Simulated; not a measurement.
# 5-layer 2H-HfBr2 (2H stacking) in a perpendicular field

Wanted: the out-of-plane response of the 5-layer 2H-HfBr2 (2H stacking). A positive field points along +c.

Main program and level: unnamed code; plane-wave DFT, PBE-D3(BJ), built-in PAW.

### Step 1. The starting structure

The cell holds 15 atoms: 10 Br and 5 Hf. Cell: a = 3.798 Å, b = 3.798 Å, c = 94.008 Å, α = 90.0°, β = 90.0°, γ = 120.0°. Regions: layer 1: 2H-HfBr2, 3 atoms (2 Br and 1 Hf); layer 2: 2H-HfBr2, 3 atoms (2 Br and 1 Hf); layer 3: 2H-HfBr2, 3 atoms (2 Br and 1 Hf); layer 4: 2H-HfBr2, 3 atoms (2 Br and 1 Hf); layer 5: 2H-HfBr2, 3 atoms (2 Br and 1 Hf). Vacuum lies along c.

### Step 2. Relaxing the slab

The starting cell is a guess, so the in-plane lattice and the atoms are relaxed first, with the slab cut off from its images along the normal.

The input, input.yaml:

```yaml
crystal:
  lattice:
    - [3.7983, 0.0, 0.0]
    - [-1.89915, 3.2894242912, 0.0]
    - [0.0, 0.0, 94.0076952604]
  atoms:
    - { symbol: Br, position: [0.3333333333, 0.6666666667, 0.3324195952] }
    - { symbol: Hf, position: [0.0, 0.0, 0.3523197695] }
    - { symbol: Br, position: [0.3333333333, 0.6666666667, 0.3722199438] }
    - { symbol: Br, position: [0.0, 0.0, 0.4062597104] }
    - { symbol: Hf, position: [0.3333333333, 0.6666666667, 0.4261598848] }
    - { symbol: Br, position: [0.0, 0.0, 0.4460600591] }
    - { symbol: Br, position: [0.3333333333, 0.6666666667, 0.4800998257] }
    - { symbol: Hf, position: [0.0, 0.0, 0.5] }
    - { symbol: Br, position: [0.3333333333, 0.6666666667, 0.5199001743] }
    - { symbol: Br, position: [0.0, 0.0, 0.5539399409] }
    - { symbol: Hf, position: [0.3333333333, 0.6666666667, 0.5738401152] }
    - { symbol: Br, position: [0.0, 0.0, 0.5937402896] }
    - { symbol: Br, position: [0.3333333333, 0.6666666667, 0.6277800562] }
    - { symbol: Hf, position: [0.0, 0.0, 0.6476802305] }
    - { symbol: Br, position: [0.3333333333, 0.6666666667, 0.6675804048] }
  periodic: [true, true, false]
kpoints:
  mp_grid: { grid: [12, 12, 1] }
hamiltonian:
  xc: pbe
  dispersion: d3bj
scf:
  occupations: { method: fermi_dirac, width: 0.05 }
  convergence: { dr2_threshold: 1.0e-09 }
relax:
  f_tol: 0.004
  max_steps: 90
  cell: {}
output:
  write_potential: true
  write_density: true
  volumetric_format: npy
```

Launch:

```sh
dft run input.yaml --threads 4 --pin off --max-ram 16384MiB --backend cpu --events-out ev --progress --plain --runs-dir out
```

Numbers of over 12 decimals in the logs are rounded to 6 here.

The program printed:

```text
Warning: relax.cell: scf.convergence.dr2_threshold = 1e-9 eV is looser than the 8.70630786132e-11 eV advised for a relaxation that steers and ends on the stress (1e-10 eV for each atom of the cell: 15, times the square of relax.cell.stress_2d_tol = 0.05 N/m over 41.5 Å (the atoms' height at the walk's start and 5 Å past either face), 1.205e-2 GPa, over a crystal's default 0.05). What an SCF threshold leaves in a stress goes as its square root, and in the free energy as the threshold itself, and one threshold admits the most on a small cell: [figures from the program's tests cut] Set scf.convergence.dr2_threshold to 8.70630786132e-11 eV or tighter. [rest of the remark cut]
Engine: dft, aarch64-unknown-linux-gnu
Pseudopotentials: kind: paw
Pseudopotential: Br, paw, valence charge 7, recommended cutoff 420 eV (normal), Br.paw
Pseudopotential: Hf, paw, valence charge 26, recommended cutoff 420 eV (normal), Hf.paw
Functional definition: PBE
  parameter kappa = 0.804
  parameter beta = 0.066725
  exchange = pbe_x(kappa = kappa, mu = beta*pi^2/3)
  correlation = pbe_c(beta = beta)
Crystal: 15 atoms, lattice volume = 1174.553 Å³
Basis set: ecut = 420 eV, 22983 PW (Γ), exchange–correlation on 54×54×1280 points (8 copies of the dense FFT grid, shifted against one another)
Bands: 120, of which v1, the nominal top of the filled ones, is band 100 counted from 1 (99 counted from 0)
Symmetry: 12 space group operations
Space group: P-6m2 (ITA 187), of the structure as read, at distance tolerance 1.1e-4 Å
k-points: 19 of 144 (time reversal used)
Non-local potential: Br, projectors of the file, l = 0: 2, l = 1: 2, l = 2: 2
Non-local potential: Hf, projectors of the file, l = 0: 3, l = 1: 2, l = 2: 2, l = 3: 3
PAW form: soft (Blöchl's): semilocal exchange-correlation on the pseudo side does not see the compensation charge
PAW one-centre angular grid: Br, 110 points (default); XC on 64 Gauss nodes
PAW one-centre angular grid: Hf, 590 points (default); XC on 64 Gauss nodes
Initial density: superposition of atomic densities (neutral atoms: chi_scale 0, normalization atom), corrected by the library's trained network
Initial wavefunctions: pseudopotential atomic-orbital guess
Functional: x = pbe(κ = 0.804, μ = 0.219515), c = pbe(β = 0.066725)
SCF iter   1: F=—  HF=-106456.856516 eV  |F-HF|=—  |Δ(HF+E_count)|=         —  Δρ=1.87e-3  dr2=5.59e-2  ethr=1.77e-3  ⟨swp⟩=9.8  Hψ=11764  notcnv=0
preconditioner: auto → Resta (q_TF=auto, 2.031 Å⁻¹)  ε∞=2.3  [insulator: Δε(μ)=0.455 eV  Ē_g=11.825 eV  σ=0.050 eV  W_gap=0.97  n_scr=186 (ndim 8)  ℏωp=13.7 eV  f_vac=0.633  D(μ)=0.02/eV (n_scr^D=0)  ε∞_Penn≈2.3  vacuum switching on, ρ_ref=1.0e-2 e/Å³]
SCF iter   2: F=—  HF=-106456.867980 eV  |F-HF|=—  |Δ(HF+E_count)|=   1.15e-2  Δρ=9.84e-4  dr2=1.04e-2  ethr=2.79e-5  ⟨swp⟩=3.4  Hψ=6165  notcnv=0  defer=115
SCF iter   3: F=—  HF=-106456.874719 eV  |F-HF|=—  |Δ(HF+E_count)|=   6.74e-3  Δρ=4.06e-4  dr2=4.69e-3  ethr=5.21e-6  ⟨swp⟩=3.0  Hψ=4226  notcnv=0  defer=115
SCF iter   4: F=—  HF=-106456.875411 eV  |F-HF|=—  |Δ(HF+E_count)|=   6.92e-4  Δρ=1.28e-4  dr2=2.79e-4  ethr=2.34e-6  ⟨swp⟩=3.1  Hψ=3619  notcnv=0  defer=115
SCF iter   5: F=—  HF=-106456.875540 eV  |F-HF|=—  |Δ(HF+E_count)|=   1.29e-4  Δρ=4.86e-5  dr2=7.14e-5  ethr=1.39e-7  ⟨swp⟩=3.2  Hψ=4583  notcnv=0  defer=115
SCF iter   6: F=—  HF=-106456.875547 eV  |F-HF|=—  |Δ(HF+E_count)|=   7.07e-6  Δρ=1.70e-5  dr2=8.32e-6  ethr=3.57e-8  ⟨swp⟩=2.7  Hψ=3914  notcnv=0  defer=115
SCF iter   7: F=—  HF=-106456.875919 eV  |F-HF|=—  |Δ(HF+E_count)|=   3.72e-4  Δρ=8.35e-6  dr2=8.93e-7  ethr=4.16e-9  ⟨swp⟩=3.2  Hψ=5245  notcnv=0  defer=120
SCF iter   8: F=—  HF=-106456.875920 eV  |F-HF|=—  |Δ(HF+E_count)|=   1.06e-6  Δρ=3.22e-6  dr2=1.75e-7  ethr=4.46e-10  ⟨swp⟩=2.9  Hψ=4173  notcnv=0  defer=120
SCF iter   9: F=—  HF=-106456.875920 eV  |F-HF|=—  |Δ(HF+E_count)|=   2.90e-7  Δρ=1.27e-6  dr2=9.10e-8  ethr=8.76e-11  ⟨swp⟩=3.1  Hψ=4469  notcnv=0  defer=120
SCF iter  10: F=—  HF=-106456.875920 eV  |F-HF|=—  |Δ(HF+E_count)|=   5.85e-9  Δρ=4.05e-7  dr2=1.45e-9  ethr=4.55e-11  ⟨swp⟩=3.0  Hψ=4184  notcnv=0  defer=120
SCF iter  11: F=-106456.875920 eV  HF=-106456.875920 eV  |F-HF|=1.57e-9  |Δ(HF+E_count)|=   5.56e-9  Δρ=1.35e-7  dr2=4.07e-10  ethr=1.00e-12  ⟨swp⟩=12.1  Hψ=18475  notcnv=0
SCF 1 converged in 11 iterations: F = -106456.875920 eV  dr2 = 4.07e-10
  greatest PAW one-centre occupation: 0.998 electrons in one spin orbital (limit 2), on the Hf atom at site 13 (counted from 0), in its partial waves of l = 3
relax step   1: F+E_penalty+E_count = -106456.87592033 eV  Δ(F+E_penalty+E_count) = +0.000e0 eV  max|allowed force component| = 9.286e-1 eV/Å  Δτ_max = 0.0000 Å  P = -40.130 N/m  Ω = 1174.553 Å³  fix = [c, alpha, beta]  reactions: c +0.000 N/m  (11 SCF iters, accepted)
Crystal: 15 atoms, lattice volume = 1062.931 Å³
Basis set: ecut = 420 eV, 20487 PW (Γ), exchange–correlation on 54×54×1280 points (8 copies of the dense FFT grid, shifted against one another)
Initial density: handed on by an earlier stage of this run
Initial wavefunctions: those handed on with the density
iter 1 solved again at ethr=6.71e-4 eV; its pass at ethr=3.10e-3 eV (dr2=1.34e0 eV) is discarded
SCF iter   1: F=—  HF=-106459.861604 eV  |F-HF|=—  |Δ(HF+E_count)|=         —  Δρ=5.14e-3  dr2=1.33e0  ethr=6.71e-4  ⟨swp⟩=2.1  Hψ=15277  notcnv=0
preconditioner: auto → Resta (q_TF=auto, 2.065 Å⁻¹)  ε∞=2.4  [insulator: Δε(μ)=0.975 eV  Ē_g=12.175 eV  σ=0.050 eV  W_gap=1.00  n_scr=150 (ndim 8)  ℏωp=14.4 eV  f_vac=0.633  D(μ)=0.00/eV (n_scr^D=0)  ε∞_Penn≈2.4  vacuum switching on, ρ_ref=1.1e-2 e/Å³]
SCF iter   2: F=—  HF=-106459.600547 eV  |F-HF|=—  |Δ(HF+E_count)|=   2.61e-1  Δρ=1.74e-3  dr2=5.23e-2  ethr=6.64e-4  ⟨swp⟩=3.7  Hψ=4092  notcnv=0
SCF iter   3: F=—  HF=-106459.592460 eV  |F-HF|=—  |Δ(HF+E_count)|=   8.09e-3  Δρ=9.06e-4  dr2=8.81e-3  ethr=2.62e-5  ⟨swp⟩=2.6  Hψ=4931  notcnv=0  defer=89
SCF iter   4: F=—  HF=-106459.591476 eV  |F-HF|=—  |Δ(HF+E_count)|=   9.84e-4  Δρ=3.02e-4  dr2=1.14e-3  ethr=4.40e-6  ⟨swp⟩=3.0  Hψ=4688  notcnv=0  defer=89
SCF iter   5: F=—  HF=-106459.591240 eV  |F-HF|=—  |Δ(HF+E_count)|=   2.36e-4  Δρ=8.47e-5  dr2=1.28e-4  ethr=5.69e-7  ⟨swp⟩=3.0  Hψ=5357  notcnv=0  defer=89
SCF iter   6: F=—  HF=-106459.591182 eV  |F-HF|=—  |Δ(HF+E_count)|=   5.84e-5  Δρ=7.28e-5  dr2=4.94e-5  ethr=6.40e-8  ⟨swp⟩=3.0  Hψ=4501  notcnv=0  defer=89
SCF iter   7: F=—  HF=-106459.591167 eV  |F-HF|=—  |Δ(HF+E_count)|=   1.52e-5  Δρ=2.83e-5  dr2=1.28e-5  ethr=2.47e-8  ⟨swp⟩=3.3  Hψ=4485  notcnv=0  defer=89
[...]
relax step   7: F+E_penalty+E_count = -106460.20749417 eV  Δ(F+E_penalty+E_count) = -7.749e-5 eV  max|allowed force component| = 1.560e-3 eV/Å  Δτ_max = 0.0208 Å  P = +0.035 N/m  Ω = 973.599 Å³  energy of the carried Pulay correction = +7.738e-3 eV  fix = [c, alpha, beta]  reactions: c +0.000 N/m  (9 SCF iters, accepted)
Basis set: ecut = 420 eV, 18921 PW (Γ), exchange–correlation on 48×48×1280 points (8 copies of the dense FFT grid, shifted against one another)
Initial wavefunctions: pseudopotential atomic-orbital guess (no wavefunctions were taken with the density)
iter 1 solved again at ethr=3.55e-7 eV; its pass at ethr=3.10e-3 eV (dr2=7.10e-4 eV) is discarded
SCF iter   1: F=—  HF=-106460.199165 eV  |F-HF|=—  |Δ(HF+E_count)|=         —  Δρ=6.61e-5  dr2=5.12e-6  ethr=3.55e-7  ⟨swp⟩=6.5  Hψ=24173  notcnv=0
preconditioner: auto → Resta (q_TF=auto, 2.096 Å⁻¹)  ε∞=2.5  [insulator: Δε(μ)=0.588 eV  Ē_g=12.334 eV  σ=0.050 eV  W_gap=0.99  n_scr=62 (ndim 8)  ℏωp=15.1 eV  f_vac=0.632  D(μ)=0.01/eV (n_scr^D=0)  ε∞_Penn≈2.5  vacuum switching on, ρ_ref=1.1e-2 e/Å³]
SCF iter   2: F=—  HF=-106460.199531 eV  |F-HF|=—  |Δ(HF+E_count)|=   3.66e-4  Δρ=4.83e-5  dr2=1.07e-5  ethr=2.56e-9  ⟨swp⟩=4.3  Hψ=7148  notcnv=0
SCF iter   3: F=—  HF=-106460.199623 eV  |F-HF|=—  |Δ(HF+E_count)|=   9.16e-5  Δρ=2.32e-5  dr2=1.36e-6  ethr=2.56e-9  ⟨swp⟩=2.4  Hψ=4322  notcnv=0
SCF iter   4: F=—  HF=-106460.199625 eV  |F-HF|=—  |Δ(HF+E_count)|=   1.92e-6  Δρ=9.18e-6  dr2=4.31e-7  ethr=6.80e-10  ⟨swp⟩=3.8  Hψ=5873  notcnv=0
SCF iter   5: F=—  HF=-106460.199625 eV  |F-HF|=—  |Δ(HF+E_count)|=   3.03e-7  Δρ=2.50e-6  dr2=1.43e-8  ethr=2.16e-10  ⟨swp⟩=3.4  Hψ=4697  notcnv=0
SCF iter   6: F=—  HF=-106460.199625 eV  |F-HF|=—  |Δ(HF+E_count)|=   3.41e-8  Δρ=5.19e-7  dr2=1.13e-9  ethr=7.15e-12  ⟨swp⟩=3.0  Hψ=5028  notcnv=0
SCF iter   7: F=-106460.199625 eV  HF=-106460.199625 eV  |F-HF|=4.19e-9  |Δ(HF+E_count)|=   2.42e-9  Δρ=1.16e-7  dr2=8.49e-10  ethr=1.00e-12  ⟨swp⟩=17.0  Hψ=21418  notcnv=0
SCF 8 converged in 7 iterations: F = -106460.199625 eV  dr2 = 8.49e-10
relax step   8: F+E_penalty+E_count = -106460.19962503 eV  Δ(F+E_penalty+E_count) = +7.869e-3 eV  max|allowed force component| = 1.690e-3 eV/Å  Δτ_max = 0.0000 Å  P = +0.023 N/m  Ω = 973.599 Å³  fix = [c, alpha, beta]  reactions: c +0.000 N/m  stress off target by 2.33e-2 N/m on what of the cell is left free  SCF on the basis re-selected at this cell (its energy is not comparable with the rows above)  (7 SCF iters)
basis re-selected at this cell: Δ(F+E_penalty+E_count) = +7.869e-3 eV, ΔP = -0.012 N/m vs the last step (what re-selecting the basis moved, of the pressure what is left beyond the Pulay correction that the steps carried, after the strain that the cell walked since its last selection, with what the two solves' SCF thresholds leave and, on support functions, any second-order correction that the steps lacked; it is no measure of the basis error at this ecutwfc). The dense FFT grid was sized anew with the basis: this SCF ran on 24×24×640 points, the steps before it on 27×27×640, so part of this shift can come from that change (see relax.cell in the input reference). [rest of the remark cut]
WARN: The output density's exchange-correlation potential varies sharply where the density is thin. Do not read a vacuum level from v_tot or v_xc, or from such a field of the output density. On a cell that repeats whose density bears no net charge and no dipole along the vacuum's axis use v_es (v_loc + v_h of the components); under efield.dipole_correction with no amplitude use v_es + v_field, which holds any externa [...]
SCF converged after 7 iterations
Free energy (F): -106460.199625 eV
Harris-Foulkes:  -106460.199625 eV  (|F-HF|=4.19e-9)
Internal energy: -106460.199380 eV  (E = F + TS)
E sigma→0 (E₀):  -106460.199503 eV
Entropy (-TS):   -0.000245 eV (-0.016 meV/atom)
Fermi energy:    -3.071367 eV
--- Per-component energies (eV) ---
  E_band       = -3842.874610
  E_kinetic    = 3456.764549
  E_local      = -4289626.603211  (includes V_loc(G=0)·N_el)
  E_nonlocal   = -5520.307553
  E_hartree    = 2141597.473678
  E_xc         = -4145.229264
  E_vxc        = -2368.934692  (∫ρ·V_xc dr)
  E_paw        = -57096.111923  (= ΣΔE_a)
  E_vpaw       = 7021.304246  (= ΣTr[D̂ρ^β])
  E_aug_tail   = -0.000008  (compensation charges beyond the density's cutoff)
  E_ewald      = 2104878.688664
  E_disp       = -4.874311  (pairwise vdW)
  E_smearing   = -0.000245  (= −TS)
  E_closure    = 0.000000  (closes the sum)
  Σ components = -106460.199625   (vs F -106460.199625, Δ=0.00e0)
--- Forces (eV/Å), atoms counted from 1 ---
  atom   1  Br    -0.00000000     0.00000000    -0.00084160
  atom   2  Hf    -0.00000000     0.00000000     0.00011655
  atom   3  Br     0.00000000     0.00000000     0.00001933
  atom   4  Br    -0.00000000    -0.00000000    -0.00040173
  atom   5  Hf     0.00000000     0.00000000     0.00024583
  atom   6  Br     0.00000000    -0.00000000     0.00163407
  atom   7  Br     0.00000000     0.00000000    -0.00168968
  atom   8  Hf     0.00000000     0.00000000     0.00000000
  atom   9  Br     0.00000000     0.00000000     0.00168968
  atom  10  Br    -0.00000000    -0.00000000    -0.00163407
  atom  11  Hf    -0.00000000     0.00000000    -0.00024583
  atom  12  Br    -0.00000000    -0.00000000     0.00040173
  atom  13  Br     0.00000000     0.00000000    -0.00001933
  atom  14  Hf    -0.00000000     0.00000000    -0.00011655
  atom  15  Br    -0.00000000     0.00000000     0.00084160
  max |Σ_I F_I| component: 6.01e-17 eV/Å
--- 2D stress c σ (N/m, compression-positive) ---
        0.023251      -0.000000       0.000000
        0.000000       0.023251       0.000000
        0.000000       0.000000       0.000000
  P = ½ c Tr σ = 0.0233 N/m
--- Band table (eV; the first three rows and the last of 19) ---
  k-point 0: bands = [... 96 lower, -4.4053, -4.2148, -4.0377, -3.9204, -2.0943, -2.0943, -2.0793, -2.0793, ... 16 higher]
  k-point 1: bands = [... 96 lower, -4.3529, -4.1954, -4.0492, -3.9525, -2.2362, -2.2280, -2.2030, -2.1770, ... 16 higher]
  k-point 2: bands = [... 96 lower, -4.2743, -4.2100, -4.1557, -4.1230, -2.5750, -2.5161, -2.4111, -2.2812, ... 16 higher]
  k-point 18: bands = [... 96 lower, -3.4380, -3.4008, -3.3603, -3.3283, -1.7380, -1.5920, -1.3829, -1.1557, ... 16 higher]
  the weakly bound empty levels are not read free of the cell's end (no_gap_told)
--- Relaxed structure (7 steps of the walk, 7 accepted, 1 SCFs on fresh bases) ---
  F+E_penalty+E_count = -106460.19962503 eV   max|allowed force component| = 1.690e-3 eV/Å   (the final SCF, on the basis selected at the relaxed cell)
  cell:  # Å, volume = 973.5988 Å³
    - [3.458143, 0.0, 0.0]
    - [-1.729072, 2.994840, 0.0]
    - [0.0, 0.0, 94.0076952604]
  atoms:
    - { symbol: Br, position: [0.333333, 0.666667, 0.333426] }
    - { symbol: Hf, position: [0, -2.0395208157718868e-17, 0.353139] }
    - { symbol: Br, position: [0.333333, 0.666667, 0.372809] }
    - { symbol: Br, position: [0.0, -2.0395208157718865e-17, 0.406948] }
    - { symbol: Hf, position: [0.333333, 0.666667, 0.426598] }
    - { symbol: Br, position: [0.0, -2.0395208157718865e-17, 0.446246] }
    - { symbol: Br, position: [0.333333, 0.666667, 0.480352] }
    - { symbol: Hf, position: [0.0, -2.0395208157718865e-17, 0.500000] }
    - { symbol: Br, position: [0.333333, 0.666667, 0.519648] }
    - { symbol: Br, position: [0.0, -2.0395208157718865e-17, 0.553754] }
    - { symbol: Hf, position: [0.333333, 0.666667, 0.573402] }
    - { symbol: Br, position: [0.0, -2.0395208157718865e-17, 0.593052] }
    - { symbol: Br, position: [0.333333, 0.666667, 0.627191] }
    - { symbol: Hf, position: [0, -2.0395208157718868e-17, 0.646861] }
    - { symbol: Br, position: [0.333333, 0.666667, 0.666574] }
```

Wall time 16 min (4 threads of Arm Neoverse V1, shared host); peak memory 3.8 GiB; 66 min of CPU time.

Step by step:

| step | energy less that of the first step (eV) | largest force component (eV/Å) | volume (Å³) |
| --- | --- | --- | --- |
| 1 | 0.0000 | 0.9286 | 1174.55 |
| 2 | -2.7156 | 0.0341 | 1062.93 |
| 3 | -3.3005 | 0.1219 | 956.82 |
| 4 | -3.3298 | 0.0318 | 976.40 |
| 5 | -3.3314 | 0.0046 | 973.63 |
| 6 | -3.3315 | 0.0011 | 973.54 |
| 7 | -3.3316 | 0.0016 | 973.60 |
| 8* | -3.3237 | 0.0017 | 973.60 |

Relaxation steps marked * repeat the geometry before them on a plane-wave basis chosen anew for their cell, so energy and pressure can jump there.

The run keeps the 12 symmetry operations that it works with, so distortions that break them were not tested.

| cell as run | before | after | change |
| --- | --- | --- | --- |
| a (Å) | 3.798 | 3.458 | -9.0 % |
| b (Å) | 3.798 | 3.458 | -9.0 % |

The atoms that moved most (Å, along periodic axes as changes of fractional coordinates times the final cell, across vacuum about the mean position):

| atom | dx | dy | dz | length |
| --- | --- | --- | --- | --- |
| Br15 | 0.000 | 0.000 | -0.095 | 0.095 |
| Br1 | 0.000 | 0.000 | 0.095 | 0.095 |
| Hf14 | 0.000 | 0.000 | -0.077 | 0.077 |
| Hf2 | 0.000 | 0.000 | 0.077 | 0.077 |
| Br12 | 0.000 | 0.000 | -0.065 | 0.065 |
| Br4 | 0.000 | 0.000 | 0.065 | 0.065 |
| Br13 | 0.000 | 0.000 | -0.055 | 0.055 |
| Br3 | 0.000 | 0.000 | 0.055 | 0.055 |

Final coordinates:

```cif
data_structure
_symmetry_space_group_name_H-M 'P 1'
_symmetry_Int_Tables_number 1
_cell_length_a 3.4581
_cell_length_b 3.4581
_cell_length_c 94.0077
_cell_angle_alpha 90.000
_cell_angle_beta 90.000
_cell_angle_gamma 120.000
_cell_volume 973.60
loop_
_atom_site_label
_atom_site_type_symbol
_atom_site_fract_x
_atom_site_fract_y
_atom_site_fract_z
_atom_site_occupancy
Br1 Br 0.33333 0.66667 0.33343 1
Hf2 Hf 0.00000 0.00000 0.35314 1
Br3 Br 0.33333 0.66667 0.37281 1
Br4 Br 0.00000 0.00000 0.40695 1
Hf5 Hf 0.33333 0.66667 0.42660 1
Br6 Br 0.00000 0.00000 0.44625 1
Br7 Br 0.33333 0.66667 0.48035 1
Hf8 Hf 0.00000 0.00000 0.50000 1
Br9 Br 0.33333 0.66667 0.51965 1
Br10 Br 0.00000 0.00000 0.55375 1
Hf11 Hf 0.33333 0.66667 0.57340 1
Br12 Br 0.00000 0.00000 0.59305 1
Br13 Br 0.33333 0.66667 0.62719 1
Hf14 Hf 0.00000 0.00000 0.64686 1
Br15 Br 0.33333 0.66667 0.66657 1
```

This step gave:

- energy at zero smearing: -106460.1995 eV

The lattice constant a goes from 3.798 to 3.458 Å.

(Continued in part 2 of 3.)

[Logs are printed without paths, hosts, clocks, repeated set-up lines and the standing remarks that a program may print on its own settings, such as how far it seeks lower states.]

[Hosts, paths, dates, database ids (printed as entryN), source tags and the programs' standing remarks are cut or masked in the printed files.]

[Maps of the electrostatic potential energy from the program leave out the sawtooth potential of an applied field or a dipole correction, so their vacuum need not be flat; planar profiles and work functions include it.]
